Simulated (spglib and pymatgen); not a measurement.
```
CELL_PARAMETERS angstrom
      0.00000     4.00795     4.00795
      4.00795     0.00000     4.00795
      4.00795     4.00795     0.00000
ATOMIC_POSITIONS crystal
  Sr 0.75000 0.75000 0.75000
  Eu 0.25000 0.25000 0.25000
  Mg 0.00000 0.00000 0.00000
  W  0.50000 0.50000 0.50000
  O  0.74358 0.25642 0.25642
  O  0.74358 0.74358 0.25642
  O  0.25642 0.74358 0.74358
  O  0.25642 0.25642 0.74358
  O  0.25642 0.74358 0.25642
  O  0.74358 0.25642 0.74358
```

Question: Compute the reciprocal basis b1, b2, b3 (a_i·b_j = 2π δ_ij).

Answer: rows in 1/Å:
```
-0.7838   0.7838   0.7838
 0.7838  -0.7838   0.7838
 0.7838   0.7838  -0.7838
```

Zone volume 1.926 Å⁻³.

Question: Reduce the Γ-centred 5×5×5 Monkhorst–Pack mesh by symmetry and time reversal: how many points are left?

Answer: 10 of 125.

Question: Give a standard band path and its points in this reciprocal basis.

Answer: This is not unique; one that fits is the path of Hinuma et al. (seekpath, lattice type cF2): Γ–X, X–U, K–Γ, Γ–L, L–W, W–X.

```csv
point,k1,k2,k3
Γ,0.0000,0.0000,0.0000
X,0.5000,0.0000,0.5000
U,0.6250,0.2500,0.6250
K,0.3750,0.3750,0.7500
L,0.5000,0.5000,0.5000
W,0.5000,0.2500,0.7500
```

Structure: Materials Project mp-1518310, relaxed with DFT. Analysis: spglib and pymatgen, 0.01 Å.
